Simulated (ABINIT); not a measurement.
Worked example: self-consistent single point of InP (P1, 2 atoms in the cell) in ABINIT.

Computed with PBE, PAW (JTH v2.0 PBE PAW) (plane waves; ABINIT 10.0.3).

```yaml
crystal:
  lattice:
    - [0.00000, 2.95198, 2.95198]
    - [2.95198, 0.00000, 2.95198]
    - [2.95198, 2.95198, 0.00000]
  atoms:
    - { symbol: In, position: [0.99855, 0.99934, 0.99960] }
    - { symbol: P, position: [0.25145, 0.25066, 0.25040] }
```

Reference input (self-consistent single point, DFT, PBE, plane waves, PAW (JTH v2.0 PBE PAW)): pseudos = [In.GGA_PBE-JTH.xml, P.GGA_PBE-JTH.xml]; ecut = 21 Ha; pawecutdg = 42 Ha; pawxcdev = 0; ixc = 11; occopt = 3; tsmear = 0.00183747 Ha; ngkpt = 8 8 8; nshiftk = 1; shiftk = 0 0 0; potentials = JTH v2.0 PBE PAW; nband = 14. This run's input differs from it in these lines:

```diff
@@ -23,3 +23,3 @@
 kptopt 1
-ngkpt 8 8 8
+ngkpt 4 4 4
 nshiftk 1
```

The program printed (abridged):

```
--- !BeginCycle
solver: {iscf: 17, nstep: 80, nline: 4, wfoptalg: 10, }
tolerances: {tolvrs: 1.00E-11, }
...

     iter   Etot(hartree)      deltaE(h)  residm     nres2
 ETOT  1  -64.682999731762    -6.468E+01 1.185E-01 4.029E+00
 ETOT  2  -64.718675946730    -3.568E-02 2.533E-02 9.176E-01
 ETOT  3  -64.718172971607     5.030E-04 1.078E-02 1.661E-01
 ETOT  4  -64.718206772219    -3.380E-05 2.260E-03 9.116E-03
 ETOT  5  -64.718283496353    -7.672E-05 7.871E-04 6.979E-04
   [... 4 lines left out ...]
 ETOT 10  -64.718295976041    -1.553E-10 2.036E-06 1.172E-09
 ETOT 11  -64.718295976077    -3.612E-11 6.936E-07 1.513E-10
 ETOT 12  -64.718295976080    -3.396E-12 2.545E-06 1.556E-11
 ETOT 13  -64.718295976081    -5.969E-13 6.752E-07 1.035E-12
 At SCF step   13       nres2   =  1.04E-12 < tolvrs=  1.00E-11 =>converged.

 Cartesian components of stress tensor (hartree/bohr^3)
  sigma(1 1)= -6.02220065E-05  sigma(3 2)=  4.80013801E-06
  sigma(2 2)= -6.01812235E-05  sigma(3 1)=  8.70555999E-06
  sigma(3 3)= -6.01602453E-05  sigma(2 1)=  9.97936723E-06

 ----iterations are completed or convergence reached----

 reduced coordinates (array xred) for    2 atoms
       0.998553995615      0.999342995602      0.999603995612
       0.251445998897      0.250656998892      0.250395998900
 cartesian forces (eV/Angstrom) at end:
    1      0.04651383714916     0.08526720169479     0.09782197779370
    2     -0.04651383714916    -0.08526720169479    -0.09782197779370
 frms,max,avg= 7.9588885E-02 9.7821978E-02   1.456E-03  2.504E-03  2.830E-03 e/A
   [... lines left out ...]
 Fermi (or HOMO) energy (eV) =   4.81744   Average Vxc (eV)=  -9.17345
   [... lines left out ...]
'-kT*entropy'       : -4.89325697966780E-06
total_energy        : -6.47182962998579E+01
total_energy_eV     : -1.76107440338065E+03
...

-Cartesian components of stress tensor (GPa)         [Pressure=  1.7708E+00 GPa]
- sigma(1 1)= -1.77179230E+00  sigma(3 2)=  1.41224912E-01
- sigma(2 2)= -1.77059243E+00  sigma(3 1)=  2.56126375E-01
- sigma(3 3)= -1.76997523E+00  sigma(2 1)=  2.93603071E-01

 Calculation completed.
```

The run converged in 13 iterations. Against the reference run the free energy rises by 53.9 meV/atom, the pressure goes from 1.60 to 1.77 GPa, the largest force hardly changes (0.137 to 0.138 eV/Å) and the gap on the mesh goes from 0.542 to 0.528 eV.

The starting cell comes from a database of computed structures (which also holds hypothetical and non-ambient phases and stackings), without a prior relaxation at this level. Its atoms were displaced at random from the sites of space group no. 216.

Cost on one core of a shared machine: roughly 60 s.
